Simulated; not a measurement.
Variants of one calculation on LiNbO3 (R-3c, 10 atoms in the cell)

```yaml
crystal:
  lattice:
    - [2.72822, 1.57514, 4.44448]
    - [-2.72822, 1.57514, 4.44448]
    - [0.00000, -3.15028, 4.44448]
  atoms:
    - { symbol: Li, position: [0.25000, 0.25000, 0.25000] }
    - { symbol: Li, position: [0.75000, 0.75000, 0.75000] }
    - { symbol: Nb, position: [0.00000, 0.00000, 0.00000] }
    - { symbol: Nb, position: [0.50000, 0.50000, 0.50000] }
    - { symbol: O, position: [0.77510, 0.72490, 0.25000] }
    - { symbol: O, position: [0.25000, 0.77510, 0.72490] }
    - { symbol: O, position: [0.72490, 0.25000, 0.77510] }
    - { symbol: O, position: [0.22490, 0.27510, 0.75000] }
    - { symbol: O, position: [0.75000, 0.22490, 0.27510] }
    - { symbol: O, position: [0.27510, 0.75000, 0.22490] }
```

Base run A: PBEsol, default PAW files made with PBE, self-consistent single point.

Its settings: basis.ecutwfc = 420 eV; kpoints.mp_grid.grid = 8 8 8; hamiltonian.xc = pbesol; hamiltonian.pseudopotentials = {kind: paw} (the program's default PAW files); scf.occupations.method = methfessel_paxton; scf.occupations.width = 0.272 eV.

The starting cell was generated: these elements placed on a structure prototype, without a prior relaxation; it need not be a known phase or ordering of this composition. Its lattice was rescaled by a random factor within 2.5 % of one. In the base run, with a pressure of about 10 GPa the cell is away from its equilibrium volume at this level. The program's pressure includes its estimate of the finite-basis (Pulay) stress.

ΔF is the free energy per atom less that of run A. 

Run A gave: pressure (GPa) 10.37; largest force (eV/Å) 0.384; gap on the mesh (eV) 1.869; k-points 65; valence electrons 68.

Runs:
- B: kpoints.mp_grid.grid: 8 8 8 → 6 6 6; kpoints.mp_grid.shift: default → 0.5 0.5 0.5
- C: kpoints.mp_grid.grid: 8 8 8 → 10 10 10
- D: 2 x 1 x 1 supercell, mesh divided to match; kpoints.mp_grid.grid: 8 8 8 → 4 8 8
- E: scf.mixing.preconditioner: default (the program chose Resta) → ldos
- F: scf.mixing.algorithm: default (the program chose MSR1) → broyden; scf.mixing.beta: default → 0.2
- G: scf.algorithm: default → direct_min

Question: What does run B change against A?

Answer: The free energy is nearly the same (within 1 meV/atom), the pressure stays at 10.37 GPa, the largest force stays at 0.384 eV/Å and the gap on the mesh goes from 1.869 to 2.022 eV.

```csv
run,ΔF (meV/atom),pressure (GPa),largest force (eV/Å),gap on the mesh (eV),k-points,valence electrons
A,0.00,10.37,0.384,1.869,65,68
B,-0.01,10.37,0.384,2.022,28,68
C,-0.01,10.37,0.384,1.869,116,68
D,0.00,10.37,0.384,1.869,78,136
E,0.00,10.36,0.384,1.869,65,68
F,0.00,10.37,0.384,1.869,65,68
G,0.00,10.37,0.384,1.869,65,68
```

Keys are those of the program.
